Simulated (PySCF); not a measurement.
Gas-phase reaction: 4 GaH(CH₃)₂ ⇌ 4 GaH + C₃H₄ (cyclic) + 5 CH₄

Energies from PySCF, thermal terms from the rigid-rotor harmonic-oscillator model, ideal gas at 1 bar. † marks an energy on the PBE0/def2-TZVP geometry and frequencies; other levels use their own. MP2 and CCSD(T) freeze the core. 6-31G* has spherical d functions here. All species are closed-shell singlets. Ga: all electrons, no relativistic terms. GaH(CH₃)₂, GaH: computed as isolated molecules; such fragments, hydroxides, amides, oligomers or adducts are transient or little studied in the gas. MP2 isn't extrapolated to the basis-set limit. CCSD(T) isn't extrapolated to the basis-set limit.

| level | ΔH°(298 K), kJ |
|---|---|
| BLYP/def2-TZVP† | [?] |
| CCSD(T)/def2-TZVPP† | 678 |
| HF/6-31G* | [?] |
| MP2/def2-SVP† | 678 |
| MP2/def2-TZVPP† | 760 |
| PBE/def2-SVP | 602 |
| PBE/def2-TZVP† | 598 |
| PBE0/def2-SVP† | 654 |
| r2SCAN/def2-TZVP† | [?] |
| ωB97M-V/def2-TZVP† | [?] |

Complete the blanks.


- BLYP/def2-TZVP†, ΔH°(298 K), kJ: 437
- HF/6-31G*, ΔH°(298 K), kJ: 488
- r2SCAN/def2-TZVP†, ΔH°(298 K), kJ: 699
- ωB97M-V/def2-TZVP†, ΔH°(298 K), kJ: 624
